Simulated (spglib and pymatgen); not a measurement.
Space group Pnma (No. 62); a = 6.170 Å, b = 3.349 Å, c = 8.265 Å, α = 90.00°, β = 90.00°, γ = 90.00°

| atom | site | symmetry | x | y | z |
|---|---|---|---|---|---|
| Ti | 4c | .m. | 0.2322 | 0.7500 | 0.3336 |
| P | 4c | .m. | 0.4121 | 0.2500 | 0.1370 |
| P | 4c | .m. | 0.1203 | 0.7500 | 0.0396 |

**Question.** List all atoms of the conventional cell.

**Answer.** 12 atoms, in fractional coordinates:

```
atom       x       y       z
----  ------  ------  ------
Ti    0.2322  0.7500  0.3336
Ti    0.2678  0.2500  0.8336
Ti    0.7322  0.7500  0.1664
Ti    0.7678  0.2500  0.6664
P     0.0879  0.7500  0.6370
P     0.4121  0.2500  0.1370
P     0.5879  0.7500  0.8630
P     0.9121  0.2500  0.3630
P     0.1203  0.7500  0.0396
P     0.3797  0.2500  0.5396
P     0.6203  0.7500  0.4604
P     0.8797  0.2500  0.9604
```

Structure: Materials Project mp-20327, relaxed with DFT. Worked out with spglib and pymatgen to 0.01 Å.
